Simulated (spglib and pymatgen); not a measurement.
PrPt$_{5}$ in P6/mmm

```cif
data_PrPt5
_chemical_formula_sum 'Pr1 Pt5'
_space_group_name_H-M_alt 'P6/mmm'
_space_group_IT_number 191
_space_group_name_Hall '-P 6 2'
_cell_length_a 5.40389
_cell_length_b 5.40389
_cell_length_c 4.40081
_cell_angle_alpha 90.000
_cell_angle_beta 90.000
_cell_angle_gamma 120.000
loop_
_atom_site_label
_atom_site_type_symbol
_atom_site_symmetry_multiplicity
_atom_site_Wyckoff_symbol
_atom_site_fract_x
_atom_site_fract_y
_atom_site_fract_z
_atom_site_occupancy
Pr1 Pr 1 a 0.00000 0.00000 0.00000 1
Pt1 Pt 2 c 0.33333 0.66667 0.00000 1
Pt2 Pt 3 g 0.50000 0.50000 0.50000 1
```

How many optical modes are there at Γ, of which symmetry, and which show in IR and Raman spectra?

Point group 6/mmm, 6 atoms in the primitive cell, 18 modes. Γ = B1g + E2g + 3A2u + B1u + B2u + 4E1u + E2u. Acoustic: A2u + E1u. IR active: 2A2u + 3E1u. Raman active: E2g. Silent: B1g + B1u + B2u + E2u. (Labels as in phonopy's character tables, standard setting.)

Structure: Materials Project mp-1037, relaxed with DFT. Analysis: spglib and pymatgen, 0.01 Å.
